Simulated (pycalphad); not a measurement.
CALPHAD calculation (pycalphad, COST 507 light-alloy database (1999)), 1 atm. The data set is of 1999 and partly superseded. Kinetics are ignored, which matters at the lower temperatures.

Molar enthalpy of Al-2.389Zn (wt.%) in equilibrium (SER reference):

```tsv
T (K)	H (kJ/mol)	phases
1100	34.20	LIQUID
1050	32.61	LIQUID
1000	31.02	LIQUID
975	30.23	LIQUID
950	29.44	LIQUID
900	17.15	FCC_A1
875	16.33	FCC_A1
850	15.52	FCC_A1
800	13.96	FCC_A1
750	12.44	FCC_A1
700	10.96	FCC_A1
650	9.51	FCC_A1
600	8.09	FCC_A1
550	6.70	FCC_A1
500	5.33	FCC_A1
450	4.00	FCC_A1
400	2.69	FCC_A1
350	1.42	FCC_A1
```

Cooling from 950 K to 900 K, across the freezing range, releases 12.3 kJ/mol, or 449 J/g. The slope is 32 J/(mol K) in the liquid and 33 J/(mol K) just below the solidus, where it includes any heat of precipitation. Liquidus 930 K, solidus 924 K. Changes were sought between steps of 25 K, so a narrower field can be missed.

FCC_A1 is fcc.
